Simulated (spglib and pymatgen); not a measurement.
LuGe2 in Cmcm

Space group Cmcm (No. 63); a = 3.9246 Å, b = 15.9403 Å, c = 3.8384 Å, α = β = γ = 90.00°

```json
[
 {"atom": "Lu", "site": "4c", "symmetry": "m2m", "x": "0.0000", "y": "0.1056", "z": "0.2500"},
 {"atom": "Ge", "site": "4c", "symmetry": "m2m", "x": "0.0000", "y": "0.7449", "z": "0.2500"},
 {"atom": "Ge", "site": "4c", "symmetry": "m2m", "x": "0.0000", "y": "0.4488", "z": "0.2500"}
]
```

What layers does a cut along (011) meet, and what is the surface unit cell?

Surface mesh 3.925 Å × 16.396 Å, angle 90.0°, area 64.35 Å². The stacking repeats (up to a lateral shift) every 1.866 Å. Layers (atoms within 0.1 Å grouped), per mesh:

```json
[
 {"layer": "1", "height (Å)": "0.00", "atoms": "Lu", "gap to next (Å)": "0.20"},
 {"layer": "2", "height (Å)": "0.20", "atoms": "Ge", "gap to next (Å)": "0.38"},
 {"layer": "3", "height (Å)": "0.59", "atoms": "Ge", "gap to next (Å)": "0.20"},
 {"layer": "4", "height (Å)": "0.79", "atoms": "Lu", "gap to next (Å)": "0.54"},
 {"layer": "5", "height (Å)": "1.33", "atoms": "Ge2", "gap to next (Å)": "0.54"}
]
```

Coordinates from mp-973906 of the Materials Project (computed, not measured). (spglib and pymatgen; tolerance 0.01 Å.)
